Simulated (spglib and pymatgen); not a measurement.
ScZn is modelled in the cubic space group Pm-3m (No. 221), the CsCl type structure, Pearson symbol cP2. Lattice parameters: a = b = c = 3.3340 Å, α = β = γ = 90.00°. Sc on 1a is surrounded by 8 Zn at 2.887 Å and 6 Sc at 3.334 Å. Zn on 1b is surrounded by 8 Sc at 2.887 Å (cubic). (Neighbours: up to the widest gap in distance over summed covalent radii, below 1.35, at either atom.)

**Question.** List the strongest reflections for Cu Kα radiation (λ = 1.54184 Å).

**Answer.** Simulated powder pattern, Cu Kα, λ = 1.54184 Å (kinematic, ideal powder, no thermal factors, no anomalous dispersion; the 30 strongest lines at most, above 1 %, up to 2θ = 90°):

```csv
2θ (°),d (Å),I/Imax (%),hkl
26.74,3.334,6.5,(100)
38.17,2.358,100,(110)
47.22,1.925,2.1,(111)
55.09,1.667,16,(200)
62.27,1.491,2.8,(210)
69.00,1.361,31,(211)
81.69,1.179,9.3,(220)
87.85,1.111,1.3,(221)+(300)
```

Coordinates from mp-11566 of the Materials Project (computed, not measured). (spglib and pymatgen; tolerance 0.01 Å.)
